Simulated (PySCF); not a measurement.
Gas-phase reaction: 3 SiH₂F + F ⇌ SiF₄ + Si₂H₆

Method: PySCF energies plus ideal-gas RRHO corrections (1 bar). † marks an energy on the PBE0/def2-TZVP geometry and frequencies; other levels use their own. MP2 and CCSD(T) freeze the core. Open shells (unrestricted): SiH₂F (multiplicity 2), F (multiplicity 2, electronic degeneracy 6); the rest are closed-shell singlets. Spin-orbit splitting is ignored; it lowers the true energy and changes the entropy of F. SiH₂F: computed as isolated molecules; such fragments, hydroxides, amides, oligomers or adducts are transient or little studied in the gas. MP2 isn't extrapolated to the basis-set limit; its ΔH°(298 K) is -1024.2 kJ in def2-SVP and -1077.3 kJ in def2-TZVPP. CCSD(T) isn't extrapolated to the basis-set limit; its ΔH°(298 K) is -997.2 kJ in def2-SVP and -1052.8 kJ in def2-TZVPP. The harmonic model lacks anharmonicity and excited electronic states, which grow with temperature; levels with a mode under 35 cm⁻¹ are left out. Internal rotation in Si₂H₆ is treated as a harmonic vibration of one conformer, which makes the entropy rough.

```json
[
 {"level": "BLYP/def2-TZVP†", "ΔE electronic, kJ": "-1005", "ΔH°(298 K), kJ": "-989", "ΔS°(298 K), J/K": "-352", "ΔG°(1200 K), kJ": "-574"},
 {"level": "CCSD(T)/def2-SVP†", "ΔE electronic, kJ": "-1013", "ΔH°(298 K), kJ": "-997", "ΔS°(298 K), J/K": "-352", "ΔG°(1200 K), kJ": "-582"},
 {"level": "MP2/def2-SVP†", "ΔE electronic, kJ": "-1040", "ΔH°(298 K), kJ": "-1024", "ΔS°(298 K), J/K": "-352", "ΔG°(1200 K), kJ": "-609"},
 {"level": "MP2/def2-TZVPP†", "ΔE electronic, kJ": "-1093", "ΔH°(298 K), kJ": "-1077", "ΔS°(298 K), J/K": "-352", "ΔG°(1200 K), kJ": "-662"},
 {"level": "PBE/def2-SVP", "ΔE electronic, kJ": "-1037", "ΔH°(298 K), kJ": "-1022", "ΔS°(298 K), J/K": "-350", "ΔG°(1200 K), kJ": "-610"},
 {"level": "PBE/def2-TZVP†", "ΔE electronic, kJ": "-1039", "ΔH°(298 K), kJ": "-1023", "ΔS°(298 K), J/K": "-352", "ΔG°(1200 K), kJ": "-608"},
 {"level": "r2SCAN/def2-TZVP†", "ΔE electronic, kJ": "-1043", "ΔH°(298 K), kJ": "-1027", "ΔS°(298 K), J/K": "-352", "ΔG°(1200 K), kJ": "-612"},
 {"level": "LDA/def2-TZVP†", "ΔE electronic, kJ": "-1188", "ΔH°(298 K), kJ": "-1172", "ΔS°(298 K), J/K": "-352", "ΔG°(1200 K), kJ": "-756"}
]
```
ΔH° is lowest at LDA/def2-TZVP† and highest at BLYP/def2-TZVP†. No reference value is set beside these.
